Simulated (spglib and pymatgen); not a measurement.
Space group P6₃/mmc (No. 194); a = 5.6607 Å, b = 5.6607 Å, c = 4.6204 Å, α = 90.00°, β = 90.00°, γ = 120.00°

| atom | site | symmetry | x | y | z |
|---|---|---|---|---|---|
| Cd | 2d | -6m2 | 0.6667 | 0.3333 | 0.2500 |
| Pd | 6h | mm2 | 0.1649 | 0.3299 | 0.2500 |

Question: Which reflections appear in the electron diffraction pattern down [110]?

Answer: one of each Friedel pair, out to 0.96 1/Å (kinematic intensities, thin crystal, no double diffraction; above 0.5 % of the strongest):

```
hkl      g (1/Å)  d (Å)  I (%)
-------  -------  -----  -----
2 -2 0     0.408  2.451     27
002        0.433  2.310    100
2 -2 1     0.462  2.165     69
2 -2 -1    0.462  2.165     69
2 -2 2     0.595  1.681     15
2 -2 -2    0.595  1.681     15
2 -2 3     0.767  1.304     27
2 -2 -3    0.767  1.304     27
4 -4 0     0.816  1.226    7.8
4 -4 1     0.844  1.185     22
4 -4 -1    0.844  1.185     22
004        0.866  1.155     27
4 -4 2     0.924  1.083    5.7
4 -4 -2    0.924  1.083    5.7
2 -2 4     0.957  1.045    5.2
2 -2 -4    0.957  1.045    5.2
```

Structure: Materials Project mp-1183675, relaxed with DFT. Worked out with spglib and pymatgen to 0.01 Å.
